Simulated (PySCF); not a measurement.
Gas-phase reaction: 2 HfCl2(OH)2 + 4 ClO → 2 HfCl4 + 2 H2O + 3 O2

Energies from PySCF, thermal terms from the rigid-rotor harmonic-oscillator model, ideal gas at 1 bar. † marks an energy on the PBE0/def2-TZVP geometry and frequencies; other levels use their own. Open shells (unrestricted): ClO (multiplicity 2), O2 (multiplicity 3); the rest are closed-shell singlets. Spin-orbit splitting is ignored; it lowers the true energy and changes the entropy of ClO. B3LYP is the form with VWN-RPA correlation. Hf: scalar-relativistic def2 core potential, no spin-orbit coupling. HfCl2(OH)2: computed as isolated molecules; such fragments, hydroxides, amides, oligomers or adducts are transient or little studied in the gas.

```csv
level,"ΔH°(298 K), kJ"
B3LYP/def2-TZVP†,(withheld)
M06-2X/def2-TZVP†,(withheld)
PBE/def2-SVP,-475
PBE/def2-TZVP†,-365
PBE0/def2-QZVP†,-384
PBE0/def2-SVP†,(withheld)
PBE0/def2-TZVP,-400
LDA/def2-TZVP†,(withheld)
ωB97M-V/def2-TZVP†,-367
```

### Question
Some entries are withheld; supply them.

### Answer

- B3LYP/def2-TZVP†, ΔH°(298 K), kJ: -354
- M06-2X/def2-TZVP†, ΔH°(298 K), kJ: -389
- PBE0/def2-SVP†, ΔH°(298 K), kJ: -514
- LDA/def2-TZVP†, ΔH°(298 K), kJ: -316
